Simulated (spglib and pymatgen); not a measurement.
# ZrNi4Sn structure problem

A powder of ZrNi4Sn is cubic.

Simulated powder pattern, Co Kα, λ = 1.79026 Å (kinematic, ideal powder, no thermal factors, no anomalous dispersion; the 18 strongest lines at most, above 1 %, up to 2θ = 90°):

```json
[
 {"2θ (°)": "25.87", "I/Imax (%)": "1.6"},
 {"2θ (°)": "29.95", "I/Imax (%)": "1.0"},
 {"2θ (°)": "42.87", "I/Imax (%)": "46"},
 {"2θ (°)": "50.75", "I/Imax (%)": "100"},
 {"2θ (°)": "53.18", "I/Imax (%)": "25"},
 {"2θ (°)": "78.55", "I/Imax (%)": "16"},
 {"2θ (°)": "84.35", "I/Imax (%)": "31"}
]
```

Problem. What lattice and cell parameters give these lines?

Solution. With 1/d² = (h² + k² + l²)/a², the values of sin²θ stand in the ratios 3 : 4 : 8 : 11 : 12 : 24 : 27. Centring F, a = b = c = 6.928 Å, α = β = γ = 90.00°. Lines: 25.87° (111), 29.95° (200), 42.87° (220), 50.75° (311), 53.18° (222), 78.55° (422), 84.35° (511)+(333). The structure behind the pattern has space group F-43m (No. 216); the lines alone need not fix it.

The structure is the DFT-relaxed one (GGA, GGA+U or r2SCAN) of Materials Project entry mp-30807. (spglib and pymatgen; tolerance 0.01 Å.)
